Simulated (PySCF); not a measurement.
Gas-phase reaction: 2 Cl + 4 GeHCl ⇌ GeH4 + 3 GeCl2

Method: PySCF energies plus ideal-gas RRHO corrections (1 bar). † marks an energy on the PBE0/def2-TZVP geometry and frequencies; other levels use their own. Open shells (unrestricted): Cl (multiplicity 2); the rest are closed-shell singlets. Spin-orbit splitting is ignored; it lowers the true energy and changes the entropy of Cl. Ge: all electrons, no relativistic terms. GeHCl: computed as isolated molecules; such fragments, hydroxides, amides, oligomers or adducts are transient or little studied in the gas.

| level | ΔH°(298 K), kJ |
|---|---|
| PBE/def2-SVP | ? |
| PBE/def2-TZVP† | -885 |
| PBE0/def2-SVP† | -871 |
| r2SCAN/def2-TZVP† | -898 |
| ωB97M-V/def2-TZVP† | ? |

Some entries are withheld; supply them.


- PBE/def2-SVP, ΔH°(298 K), kJ: -890
- ωB97M-V/def2-TZVP†, ΔH°(298 K), kJ: -865
